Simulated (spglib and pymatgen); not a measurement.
```cif
data_Au3Ce3Mg3
_chemical_formula_sum 'Ce3 Mg3 Au3'
_space_group_name_H-M_alt 'P-62m'
_space_group_IT_number 189
_space_group_name_Hall 'P -6 -2'
_cell_length_a 7.86957
_cell_length_b 7.86957
_cell_length_c 4.10996
_cell_angle_alpha 90.000
_cell_angle_beta 90.000
_cell_angle_gamma 120.000
loop_
_atom_site_label
_atom_site_type_symbol
_atom_site_symmetry_multiplicity
_atom_site_Wyckoff_symbol
_atom_site_fract_x
_atom_site_fract_y
_atom_site_fract_z
_atom_site_occupancy
Ce1 Ce 3 f 0.00000 0.58379 0.00000 1
Mg1 Mg 3 g 0.76174 0.76174 0.50000 1
Au1 Au 2 d 0.33333 0.66667 0.50000 1
Au2 Au 1 a 0.00000 0.00000 0.00000 1
```

Q: What layers does a cut along (100) meet, and what is the surface unit cell?

A: Surface mesh 4.110 Å × 7.870 Å, angle 90.0°, area 32.34 Å². The stacking repeats (up to a lateral shift) every 6.815 Å. Layers (atoms within 0.1 Å grouped), per mesh:

```tsv
layer	height (Å)	atoms	gap to next (Å)
1	0.00	Mg	0.65
2	0.65	Au	0.56
3	1.21	Ce	1.14
4	2.35	Ce	0.56
5	2.92	Au	0.65
6	3.57	Mg	1.62
7	5.19	Mg Au Ce	1.62
```

The structure is the DFT-relaxed one (GGA, GGA+U or r2SCAN) of Materials Project entry mp-759835. (spglib and pymatgen; tolerance 0.01 Å.)
